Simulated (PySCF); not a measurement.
Job for PySCF: R-B3LYP/6-31G* on C3H10O2 (a complex).

```python
from pyscf import gto, scf, dft, mp
from pyscf.data.elements import chemcore

mol = gto.M(
    atom='''
    O    -0.50999344   -0.24998942    0.81977079
    H    -0.89635129    0.48937373    0.34103602
    H    -0.84043481   -0.16947427    1.73175371
    C     1.03674857   -1.18281151    3.92091390
    C     0.12856686   -0.01046864    4.25923978
    C     0.69918099    1.32254473    3.81521342
    O    -1.15047734   -0.14703002    3.60105557
    H     1.99912189   -1.07950051    4.42604919
    H     1.20905772   -1.22973469    2.84447394
    H     0.59367671   -2.12877663    4.24306576
    H    -0.04847993    0.01603193    5.34122316
    H     0.00716894    2.13168900    4.05043321
    H     0.87841215    1.31522512    2.73882219
    H     1.64471697    1.51637489    4.32336332
    H    -1.53907401   -0.99182370    3.85497037
    ''',
    basis='6-31g*',
    cart=True,
    charge=0, spin=0, verbose=3, max_memory=1800)
mf = dft.RKS(mol, xc='b3lyp')
mf.conv_tol = 1e-8
mf.max_cycle = 100
mf.kernel()
if not mf.converged:
    mf = mf.newton().run(mf.mo_coeff, mf.mo_occ)
```

Question: Give the final energy of this run.

Answer: -270.7759 hartree.
